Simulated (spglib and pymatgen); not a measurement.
Simulated powder pattern, Cu Kα1, λ = 1.54056 Å (kinematic, ideal powder, no thermal factors, no anomalous dispersion; the 14 strongest lines at most, above 1 %, up to 2θ = 90°):

| 2θ (°) | I/Imax (%) |
|---|---|
| 12.70 | 13 |
| 22.95 | 100 |
| 25.55 | 22 |
| 37.77 | 56 |
| 39.58 | 52 |
| 41.43 | 31 |
| 46.25 | 21 |
| 47.71 | 33 |
| 55.86 | 16 |
| 62.47 | 14 |
| 66.97 | 10 |
| 70.62 | 19 |
| 73.08 | 12 |
| 80.82 | 10 |

Problem. Which structure gives this pattern?
A) TaAs, I4₁md (No. 109), a = b = 3.4436 Å, c = 11.7359 Å, α = β = γ = 90.00°
B) TaN, P-6m2 (No. 187), a = b = 2.9399 Å, c = 2.8902 Å, α = β = 90.00°, γ = 120.00°
C) TaBe3, R-3m, hexagonal axes (No. 166), a = b = 4.5497 Å, c = 20.9015 Å, α = β = 90.00°, γ = 120.00°
D) TaBe12, I4/mmm (No. 139), a = b = 7.3063 Å, c = 4.2085 Å, α = β = γ = 90.00°

Solution. C, TaBe3, R-3m, hexagonal axes (No. 166), a = b = 4.5497 Å, c = 20.9015 Å, α = β = 90.00°, γ = 120.00°

Other candidates: TaN, DFT-relaxed, Materials Project mp-1459; TaAs, DFT-relaxed, Materials Project mp-1936; TaBe12, DFT-relaxed, Materials Project mp-567842.

Structure: Materials Project mp-1102049, relaxed with DFT. Worked out with spglib and pymatgen to 0.01 Å.
